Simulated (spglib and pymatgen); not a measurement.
Total pair distribution g(r) of the ideal crystal, all pairs weighted alike, broadened by a Gaussian of σ = 0.08 Å:

| r (Å) | g(r) |
|---|---|
| 2.5 | 0.00 |
| 2.6 | 0.01 |
| 2.7 | 0.24 |
| 2.8 | 1.66 |
| 2.9 | 2.65 |
| 3.0 | 1.28 |
| 3.1 | 0.68 |
| 3.2 | 0.25 |
| 3.3 | 0.28 |
| 3.4 | 1.28 |
| 3.5 | 2.93 |
| 3.6 | 4.21 |
| 3.7 | 4.64 |
| 3.8 | 3.69 |
| 3.9 | 1.04 |
| 4.0 | 0.08 |
| 4.1 | 0.00 |
| 4.2 | 0.02 |
| 4.3 | 0.17 |
| 4.4 | 0.29 |
| 4.5 | 0.10 |
| 4.6 | 0.01 |
| 4.7 | 0.00 |
| 4.8 | 0.01 |
| 4.9 | 0.12 |
| 5.0 | 0.64 |
| 5.1 | 0.98 |
| 5.2 | 0.76 |
| 5.3 | 1.50 |
| 5.4 | 1.52 |
| 5.5 | 1.15 |
| 5.6 | 1.13 |
| 5.7 | 0.89 |
| 5.8 | 1.01 |
| 5.9 | 1.44 |
| 6.0 | 2.00 |

Which structure gives this pair distribution?
A) La4CdCo, F-43m (No. 216), a = b = c = 14.0662 Å, α = β = γ = 90.00°
B) LaCo5P3, Cmcm (No. 63), a = 3.6222 Å, b = 11.4912 Å, c = 11.3150 Å, α = β = γ = 90.00°
C) La(Co2B)6, R-3m, hexagonal axes (No. 166), a = b = 9.4190 Å, c = 7.3981 Å, α = β = 90.00°, γ = 120.00°

A, La4CdCo, F-43m (No. 216), a = b = c = 14.0662 Å, α = β = γ = 90.00°

Other candidates: LaCo5P3, DFT-relaxed, Materials Project mp-9552; La(Co2B)6, DFT-relaxed, Materials Project mp-1106274.

Structure: Materials Project mp-581510, relaxed with DFT. Analysis: spglib and pymatgen, 0.01 Å.
